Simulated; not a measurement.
C2HO2, charge +2, doublet, at a GFN2-xTB geometry of the parent state (a state made from the parent by changing its charge; the spin is typed, not shown lowest); the program with B3LYP/STO-3G.

The input:
Input for the program:
```yaml
crystal:
  periodic: [false, false, false]
  atoms:
    - {symbol: C, position_ang: [0.30015245, 0.57654307, -0.00320973]}
    - {symbol: C, position_ang: [-0.04616333, -0.74099440, 0.01074143]}
    - {symbol: O, position_ang: [0.81661887, 1.61515168, -0.00946412]}
    - {symbol: O, position_ang: [-1.12307586, -1.33031135, -0.00098104]}
    - {symbol: H, position_ang: [0.92772123, -1.29201474, 0.03837103]}
basis:
  gaussian:
    orbitals: STO-3G
hamiltonian:
  xc: b3lyp
total_charge: 2
magnetization: {spin_polarized: false, initial_magnetization: 1}
```

It wrote (shortened):

```
Functional definition: B3LYP
294 factors; integrals over basis functions are off by at most 3.8e-5 eV
mean field evaluation 1: about -6067.0454 eV, gradient 4.5e1 eV
mean field evaluation 2: about -6066.9754 eV, gradient 4.5e1 eV
mean field evaluation 4: about -6072.5858 eV, gradient 1.0e1 eV
mean field evaluation 8: about -6072.9189 eV, gradient 2.7e-1 eV
mean field evaluation 16: about -5935.5545 eV, gradient 9.4e1 eV
mean field -6072.91913385 eV, -223.1756617965 hartree, gradient 3.1e-5 eV, S^2 0.750000; 0 other end points of the search recorded, 0 dependent functions left out
reference -6072.91924080 eV, -223.1756657271 hartree; 14, 13 occupied and 7, 8 virtual orbitals, 294 factors
Total energy: -6072.91924080 eV, -223.1756657271 hartree
```
